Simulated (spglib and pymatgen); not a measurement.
Simulated powder pattern, Fe Kα, λ = 1.93735 Å (kinematic, ideal powder, no thermal factors, no anomalous dispersion; the 14 strongest lines at most, above 1 %, up to 2θ = 90°):

```json
[
 {"2θ (°)": "42.44", "I/Imax (%)": "36"},
 {"2θ (°)": "50.23", "I/Imax (%)": "100"},
 {"2θ (°)": "52.63", "I/Imax (%)": "32"},
 {"2θ (°)": "61.58", "I/Imax (%)": "1.8"},
 {"2θ (°)": "77.65", "I/Imax (%)": "13"},
 {"2θ (°)": "83.37", "I/Imax (%)": "33"}
]
```

Problem. To which candidate does the pattern belong?
A. SiRh, P2₁3 (No. 198), a = b = c = 4.6861 Å, α = β = γ = 90.00°
B. SiRh, Pnma (No. 62), a = 5.5485 Å, b = 3.0880 Å, c = 6.3882 Å, α = β = γ = 90.00°
C. SiRh2, Pnma (No. 62), a = 5.4574 Å, b = 3.9259 Å, c = 7.3761 Å, α = β = γ = 90.00°
D. CeRh2, Fd-3m, origin choice 1 (No. 227), a = b = c = 7.5689 Å, α = β = γ = 90.00°

Solution. D, CeRh2, Fd-3m, origin choice 1 (No. 227), a = b = c = 7.5689 Å, α = β = γ = 90.00°

Other candidates: SiRh, DFT-relaxed, Materials Project mp-1483; SiRh, DFT-relaxed, Materials Project mp-818; SiRh2, DFT-relaxed, Materials Project mp-20418.

Coordinates from mp-951 of the Materials Project (computed, not measured). Worked out with spglib and pymatgen to 0.01 Å.
